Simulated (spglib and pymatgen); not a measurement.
Space group P6₃/mmc (No. 194); a = 3.323 Å, b = 3.323 Å, c = 20.299 Å, α = 90.00°, β = 90.00°, γ = 120.00°

```
atom  site  symmetry       x       y       z
----  ----  --------  ------  ------  ------
B       4f       3m.  0.6667  0.3333  0.0859
B       4f       3m.  0.6667  0.3333  0.1963
Rh      4e       3m.  0.0000  0.0000  0.1476
Rh      4f       3m.  0.3333  0.6667  0.0474
Rh      2c      -6m2  0.3333  0.6667  0.2500
```

Question: What layers does a cut along (100) meet, and what is the surface unit cell?

Answer: Surface mesh 3.323 Å × 20.299 Å, angle 90.0°, area 67.46 Å². The stacking repeats (up to a lateral shift) every 2.878 Å. Layers (atoms within 0.1 Å grouped), per mesh:

```csv
layer,height (Å),atoms,gap to next (Å)
1,0.00,B4 Rh3,0.96
2,0.96,B4 Rh3,0.96
3,1.92,Rh4,0.96
```

Structure: Materials Project mp-567926, relaxed with DFT. Analysis: spglib and pymatgen, 0.01 Å.
